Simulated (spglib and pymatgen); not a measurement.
Data:

```
CELL_PARAMETERS angstrom
     -2.04089     2.04089     5.76452
      2.04089    -2.04089     5.76452
      2.04089     2.04089    -5.76452
ATOMIC_POSITIONS crystal
  Sr 0.00000 0.00000 0.00000
  Mn 0.75000 0.25000 0.50000
  Mn 0.25000 0.75000 0.50000
  Ge 0.63376 0.63376 0.00000
  Ge 0.36624 0.36624 0.00000
```

Reduce this cell to its standard setting and name the space group.

Tetragonal, point group 4/mmm, Pearson symbol tI10; the primitive cell holds 5 atoms. Sites, in one of the equivalent choices of origin:

Space group I4/mmm (No. 139); a = b = 4.082 Å, c = 11.529 Å, α = β = γ = 90.00°

```json
[
 {"atom": "Sr", "site": "2a", "symmetry": "4/mmm", "x": "0.0000", "y": "0.0000", "z": "0.0000"},
 {"atom": "Mn", "site": "4d", "symmetry": "-4m2", "x": "0.0000", "y": "0.5000", "z": "0.2500"},
 {"atom": "Ge", "site": "4e", "symmetry": "4mm", "x": "0.0000", "y": "0.0000", "z": "0.3662"}
]
```

The structure is the DFT-relaxed one (GGA, GGA+U or r2SCAN) of Materials Project entry mp-21118. (spglib and pymatgen; tolerance 0.01 Å.)
